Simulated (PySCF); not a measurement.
Gas-phase reaction: SiH₂(NH₂)₂ = HSiNH₂ + NH₃

Computed with PySCF (xtb for GFN2) and rigid-rotor harmonic-oscillator thermochemistry at 1 bar. † marks an energy on the PBE0/def2-TZVP geometry and frequencies; other levels use their own. MP2 and CCSD(T) freeze the core. All species are closed-shell singlets. B3LYP is the form with VWN-RPA correlation. No R ln 2 is added for the mirror-image form of SiH₂(NH₂)₂. SiH₂(NH₂)₂, HSiNH₂: computed as isolated molecules; such fragments, hydroxides, amides, oligomers or adducts are transient or little studied in the gas. MP2 isn't extrapolated to the basis-set limit; its ΔH°(298 K) is 209.7 kJ in def2-SVP and 228.3 kJ in def2-TZVPP. CCSD(T) isn't extrapolated to the basis-set limit; its ΔH°(298 K) is 189.5 kJ in def2-SVP and 210.6 kJ in def2-TZVPP. The harmonic model lacks anharmonicity and excited electronic states, which grow with temperature; levels with a mode under 35 cm⁻¹ are left out. Internal rotation in SiH₂(NH₂)₂, HSiNH₂ is treated as a harmonic vibration of one conformer, which makes the entropy rough.

```
level               ΔE electronic, kJ  ΔH°(298 K), kJ  ΔS°(298 K), J/K  ΔG°(1600 K), kJ
------------------  -----------------  --------------  ---------------  ---------------
B3LYP/def2-TZVP†                  200             201              148              -16
CCSD(T)/def2-SVP†                 189             190              148              -28
GFN2-xTB                          270             269              153               43
M06-2X/def2-TZVP†                 221             222              148                5
MP2/def2-SVP†                     209             210              148               -8
PBE0/def2-QZVP†                   214             215              148               -2
LDA/def2-TZVP†                    233             234              148               17
ωB97X-V/def2-TZVP†                227             228              148               11
```
ΔH° is lowest at CCSD(T)/def2-SVP† and highest at GFN2-xTB. No reference value is set beside these.
